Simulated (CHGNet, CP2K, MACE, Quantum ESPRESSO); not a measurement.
# Bulk modulus two ways: Ba2CdP4H6O16 (P2_1/c) (58 atoms), CP2K double zeta, PBE

The cell holds 58 atoms (4 Ba, 2 Cd, 12 H, 8 P and 32 O). Recipe: Ba2CdP4H6O16, space group P2_1/c, structure from the Crystallography Open Database, 1 x 1 x 1 conventional cells; every coordinate displaced by a Gaussian of 0.03 Å; bonds to H set to neutron lengths (C-H 1.089, N-H 1.015, O-H 0.983, B-H 1.19 Å) where the listed ones are shorter. Then the atoms were relaxed with MACE MP-0b3 medium in the fixed cell.

Calculated with CP2K 2026.2: PBE; DZVP-MOLOPT-SR, GTH-PBE potentials, 800 Ry; k-points 2×1×1. The cell is scaled evenly by ±3 % in volume, and MACE MP-0b3 medium relaxes the atoms at each volume before the single point.

```
volume (Å³/atom)  energy less the middle row's (meV/atom)  pressure (GPa)
          11.146                                   10.830           6.981
          11.490                                    0.000           4.374
          11.835                                   -5.741           2.280
```

**Question.** Find the bulk modulus at the middle volume from the pressures and from the energies, and check the printed pressure against the slope of the energy (1 meV/Å³ = 0.16022 GPa).

**Working.**

The step is h = 0.3447 Å³. From pressures: B = −V dP/dV = 11.490 × (6.981 − (2.280)) / (2 × 0.3447) = 78.3 GPa.

From energies: B = V d²E/dV² = 11.490 × (10.830 + (-5.741)) / 0.3447² = 492.1 meV/Å³ = 78.8 GPa.

Slope: P = −dE/dV = −(-5.741 − (10.830)) / (2 × 0.3447) = 24.0 meV/Å³ = 3.85 GPa, against 4.37 GPa printed.

The two moduli agree within 1 %.

A central difference over ±3 % overstates P by about B(1 + B′)(0.03)²/6, some 0.06 GPa for B′ = 4, which is small against the gap found. The atoms follow MACE MP-0b3 medium, so this level's forces do work along the path, which enters the energies but not the printed pressures.

Limits: three points, a static cell at zero temperature, the cell shape held; the modulus is that at 4.4 GPa, not at zero pressure.

Wall times in the study that this comes from, which may hold more runs than are used here (Ba2CdP4H6O16, 58 atoms), on shared hosts:

| program | run | level | k-mesh | basis | hardware | runs | wall time |
| --- | --- | --- | --- | --- | --- | --- | --- |
| Quantum ESPRESSO's pw.x | SCF | PBE | 2×1×1 | – | 2 MPI ranks of Arm Neoverse V1 | 3 | 11 to 13 min each |

[Logs are printed without paths, hosts, clocks, repeated set-up lines and the standing remarks that a program may print on its own settings, such as how far it seeks lower states.]

[Hosts, paths, dates, database ids (printed as entryN), source tags and the programs' standing remarks are cut or masked in the printed files.]

[This study's Quantum ESPRESSO runs used version 7.5.]
